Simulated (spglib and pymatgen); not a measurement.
# Ca₂ZnGa₃ in Cm

```cif
data_Ca4Ga6Zn2
_chemical_formula_sum 'Ca4 Zn2 Ga6'
_space_group_name_H-M_alt 'Cm'
_space_group_IT_number 8
_space_group_name_Hall 'C -2y'
_cell_length_a 10.56423
_cell_length_b 4.46432
_cell_length_c 7.32897
_cell_angle_alpha 90.000
_cell_angle_beta 133.602
_cell_angle_gamma 90.000
loop_
_atom_site_label
_atom_site_type_symbol
_atom_site_symmetry_multiplicity
_atom_site_Wyckoff_symbol
_atom_site_fract_x
_atom_site_fract_y
_atom_site_fract_z
_atom_site_occupancy
Ca1 Ca 2 a 0.04192 0.50000 0.79209 1
Ca2 Ca 2 a 0.45683 0.00000 0.20800 1
Zn1 Zn 2 a 0.16689 0.00000 0.60598 1
Ga1 Ga 2 a 0.33998 0.50000 0.39711 1
Ga2 Ga 2 a 0.33476 0.50000 0.77885 1
Ga3 Ga 2 a 0.15963 0.00000 0.21798 1
```

**Question.** How many optical modes are there at Γ, of which symmetry, and which show in IR and Raman spectra?

**Answer.** Point group m, 6 atoms in the primitive cell, 18 modes. Γ = 12A' + 6A''. Acoustic: 2A' + A''. IR active: 10A' + 5A''. Raman active: 10A' + 5A''. Silent: none. (Labels as in phonopy's character tables, standard setting.)

Coordinates from mp-1227660 of the Materials Project (computed, not measured). (spglib and pymatgen; tolerance 0.01 Å.)
